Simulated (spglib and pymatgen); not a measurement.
## ZrCu4Ag in F-43m

Space group F-43m (No. 216); a = b = c = 6.9297 Å, α = β = γ = 90.00°

```json
[
 {"atom": "Zr", "site": "4d", "symmetry": "-43m", "x": "0.7500", "y": "0.7500", "z": "0.7500"},
 {"atom": "Cu", "site": "16e", "symmetry": ".3m", "x": "0.3745", "y": "0.3745", "z": "0.3745"},
 {"atom": "Ag", "site": "4a", "symmetry": "-43m", "x": "0.0000", "y": "0.0000", "z": "0.0000"}
]
```

### Question
Do the factor-group analysis of the Γ-point phonons.

### Answer
Point group -43m, 6 atoms in the primitive cell, 18 modes. Γ = A1 + E + T1 + 4T2. Acoustic: T2. IR active: 3T2. Raman active: A1 + E + 3T2. Silent: T1. (Labels as in phonopy's character tables, standard setting.)

Coordinates from mp-1070869 of the Materials Project (computed, not measured). (spglib and pymatgen; tolerance 0.01 Å.)
